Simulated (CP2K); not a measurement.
Input and output of a self-consistent single point for Li2S (P1, 3 atoms in the cell) (CP2K).

Method of the run: PBE, GPW, DZVP-MOLOPT-SR-GTH basis, GTH-PBE potentials (GTH_POTENTIALS) run with CP2K.

The change in words: lattice scaled by 0.98. Reference geometry:
```
Li2S
1.0
    4.04465     0.00000     0.00000
    2.02232     3.50277     0.00000
    2.02232     1.16759     3.30244
Li S
2 1
Direct
  0.24969   0.21607   0.25865
  0.73156   0.75944   0.72872
  0.01875   0.02449   0.01263
```

Reference input (self-consistent single point, DFT PBE, GPW, DZVP-MOLOPT-SR-GTH basis, GTH-PBE potentials (GTH_POTENTIALS)): CUTOFF = 400 Ry; REL_CUTOFF = 40 Ry; SMEAR/METHOD = FERMI_DIRAC; ELECTRONIC_TEMPERATURE = 232.09 K; KPOINTS/SCHEME = MONKHORST-PACK 5 5 5; XC_FUNCTIONAL = PBE; Li/BASIS_SET = DZVP-MOLOPT-SR-GTH-q3; Li/POTENTIAL = GTH-PBE-q3; S/BASIS_SET = DZVP-MOLOPT-SR-GTH-q6; S/POTENTIAL = GTH-PBE-q6; METHOD = GPW; EPS_DEFAULT = 1e-10. This run's input differs from it in these lines:

```diff
@@ -63,5 +63,5 @@
     &CELL
-      A 4.04465100 0.00000000 0.00000000
-      B 2.02232500 3.50277000 0.00000000
-      C 2.02232500 1.16759000 3.30244400
+      A 3.96375800 0.00000000 0.00000000
+      B 1.98187900 3.43271500 0.00000000
+      C 1.98187900 1.14423800 3.23639500
       PERIODIC XYZ
@@ -69,5 +69,5 @@
     &COORD
-      Li       1.96996321     1.05885001     0.85418375
-      Li       5.96844401     3.51098049     2.40656029
-      S        0.15089378     0.10052950     0.04169996
+      Li       1.93056419     1.03767304     0.83710004
+      Li       5.84907589     3.44076104     2.35842900
+      S        0.14787592     0.09851892     0.04086596
     &END COORD
```

Log, with long lists cut:

```
 SCF WAVEFUNCTION OPTIMIZATION

  Step     Update method      Time    Convergence         Total energy    Change
     1 NoMix/Diag. 0.30E+00      -     0.75961239       -25.4666903161 -2.55E+01
     2 Broy./Diag. 0.30E+00      -     0.02351518       -24.8609079562  6.06E-01
     3 Broy./Diag. 0.30E+00      -     0.08826063       -25.0510357332 -1.90E-01
     4 Broy./Diag. 0.30E+00      -     0.00928300       -25.2962428621 -2.45E-01
     5 Broy./Diag. 0.30E+00      -     0.00522245       -25.2918688490  4.37E-03
     6 Broy./Diag. 0.30E+00      -     0.00296720       -25.2851889665  6.68E-03
   [... 5 lines left out ...]
    12 Broy./Diag. 0.30E+00      -     0.00004092       -25.2892856316  2.96E-05
    13 Broy./Diag. 0.30E+00      -     0.00000407       -25.2892689784  1.67E-05
    14 Broy./Diag. 0.30E+00      -     0.00000406       -25.2892611233  7.86E-06
    15 Broy./Diag. 0.30E+00      -     0.00000091       -25.2892636390 -2.52E-06
  *** SCF run converged in    15 steps ***

  Overlap energy of the core charge distribution:               0.00000000000769
  Self energy of the core charge distribution:                -36.87381921044265
  Core Hamiltonian energy:                                      6.27247099017046
  Hartree energy:                                              11.36528196994593
  Exchange-correlation energy:                                 -6.05319738869458
  Electronic entropic energy:                                  -0.00000000000000
  Fermi energy:                                                 0.13619221327478

  Total energy:                                               -25.28926363901316
  Total energy (extrapolated to T->0):                        -25.28926363901316

                     Mulliken Population Analysis

   [... lines left out ...]

 STRESS| Analytical stress tensor [bar]
 STRESS|                        x                   y                   z
 STRESS|      x        6.52529949410E+04   1.13562701655E+04   1.18313930103E+04
 STRESS|      y        1.13562701655E+04   3.51674956939E+04   9.84600229255E+03
 STRESS|      z        1.18313930103E+04   9.84600229255E+03   4.51114943338E+04
 STRESS| 1/3 Trace                                             4.85106616563E+04
```

The run converged in 15 iterations. Against the reference run the free energy rises by 18.5 meV/atom, the pressure goes from 1.80 to 4.85 GPa, the largest force goes from 1.149 to 1.374 eV/Å and the gap on the mesh goes from 3.811 to 3.785 eV.

The starting cell has typed, rounded lattice constants, without a prior relaxation at this level. Its atoms were displaced at random from the sites of space group no. 225. For this run, on top of that: lattice scaled by 0.98. Values carry the incompleteness of an atom-centred basis. With a pressure of about 5 GPa the cell is away from its equilibrium volume at this level. Forces in this geometry exceed 1 eV/Å.

Cost on one core of a shared machine: roughly 40 s.
